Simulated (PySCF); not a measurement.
Gas-phase reaction: 2 SiOF₂ = SiO₂ + SiF₄

Energies from PySCF, thermal terms from the rigid-rotor harmonic-oscillator model, ideal gas at 1 bar. † marks an energy on the PBE0/def2-TZVP geometry and frequencies; other levels use their own. All species are closed-shell singlets. SiOF₂: computed as isolated molecules; such fragments, hydroxides, amides, oligomers or adducts are transient or little studied in the gas.

PBE0/def2-TZVP gives ΔH°(298 K) = -79 kJ.

What do BLYP/def2-TZVP†, PBE/def2-SVP, LDA/def2-TZVP† give?

BLYP/def2-TZVP†: -77 kJ; PBE/def2-SVP: -82 kJ; LDA/def2-TZVP†: -78 kJ. For scale, ΔH°(298 K) is -79 kJ at this level, -78 kJ at ωB97M-V/def2-TZVP†, and runs from -99 to -58 kJ over the 20 levels computed († marks an energy on the PBE0/def2-TZVP geometry).
